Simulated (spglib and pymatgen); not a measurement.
## TlCdI₃ structure problem

TlCdI$_{3}$: orthorhombic, a = 10.3958 Å, b = 4.4974 Å, c = 16.6377 Å, α = 90.00°, β = 90.00°, γ = 90.00°.

Q: Give the spacings of the planes (2 -1 3) and (3 2 -2) and the angle between them.

A: d(2 -1 3) = 2.899 Å, d(3 2 -2) = 1.840 Å, angle between normals 110.3°; both lie in the zone [-4 13 7].

Q: Compute d for (2 -1 2) and (213) and their interplanar angle.

A: d(2 -1 2) = 3.148 Å, d(213) = 2.899 Å, angle between normals 85.2°; both lie in the zone [-5 -2 4].

Q: Give the spacings of the planes (0 -1 3) and (-2 0 3) and the angle between them.

A: d(0 -1 3) = 3.493 Å, d(-2 0 3) = 3.793 Å, angle between normals 64.5°; both lie in the zone [-3 -6 -2].

Coordinates from mp-27252 of the Materials Project (computed, not measured). (spglib and pymatgen; tolerance 0.01 Å.)
